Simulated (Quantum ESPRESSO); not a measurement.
```
Cs3GaF6
1.0
    0.00000     4.70181     4.70181
    4.70181     0.00000     4.70181
    4.70181     4.70181     0.00000
Cs Ga F
3 1 6
Cartesian
  7.05272   7.05272   7.05272
  2.35091   2.35091   2.35091
  4.70181   4.70181   4.70181
  0.00000   0.00000   0.00000
  1.90828   4.70181   4.70181
  7.49535   4.70181   4.70181
  4.70181   1.90828   4.70181
  4.70181   7.49535   4.70181
  4.70181   4.70181   1.90828
  4.70181   4.70181   7.49535
```
The cell comes from the Materials Project (a computed structure). It is Cs3GaF6 in Fm-3m; whether this form has been observed was not checked. Stability against distortions was not tested. Forces on the atoms reach 0.31 eV/Å at this level.

A lattice sum over point charges, one formal value an element (Cs +1, Ga +3, F -1), with no Sternheimer factor, costs far less than a self-consistent run. Taken along the main axis of each site's self-consistent tensor, it gives:

```tsv
site	V along that axis, point charges (a.u.)
F (atoms 5, 6, 7, 8, 9, 10)	0.107
```

Problem. How do the values of a PBE PAW density (pw.x of a modified build of Quantum ESPRESSO, JTH datasets) with the all-electron reconstruction of Petrilli and co-workers compare?

Solution. 
```json
[
 {"site": "F", "Vzz, PAW (a.u.)": "0.813", "PAW over point charges": "7.6"}
]
```
  Cores are frozen. Against all-electron runs on small test molecules, this scheme's |Vzz| missed by −6 to +4 % (−29 % in KF) on F.
